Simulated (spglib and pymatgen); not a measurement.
TmBPt₂: one structure

Space group P6₂22 (No. 180); a = b = 5.2709 Å, c = 7.9310 Å, α = β = 90.00°, γ = 120.00°

```tsv
atom	site	symmetry	x	y	z
Tm	3d	222	0.5000	0.0000	0.5000
B	3c	222	0.5000	0.0000	0.0000
Pt	6j	..2	0.3042	0.1521	0.1667
```

Q: List the spots of the zero-order Laue zone for the beam along [1 -1 0].

A: one of each Friedel pair, out to 0.85 1/Å (kinematic intensities, thin crystal, no double diffraction; above 0.5 % of the strongest):

```
hkl     g (1/Å)  d (Å)  I (%)
------  -------  -----  -----
003       0.378  2.644    100
110       0.379  2.635     13
111       0.400  2.501     40
1 1 -1    0.400  2.501     40
112       0.456  2.195     44
1 1 -2    0.456  2.195     44
113       0.536  1.866    6.2
1 1 -3    0.536  1.866    6.2
114       0.631  1.584     26
1 1 -4    0.631  1.584     26
115       0.736  1.359     16
1 1 -5    0.736  1.359     16
006       0.757  1.322     41
220       0.759  1.318     36
116       0.846  1.182    3.2
1 1 -6    0.846  1.182    3.2
```

Structure: Materials Project mp-1103146, relaxed with DFT. By spglib and pymatgen, symprec 0.01 Å.
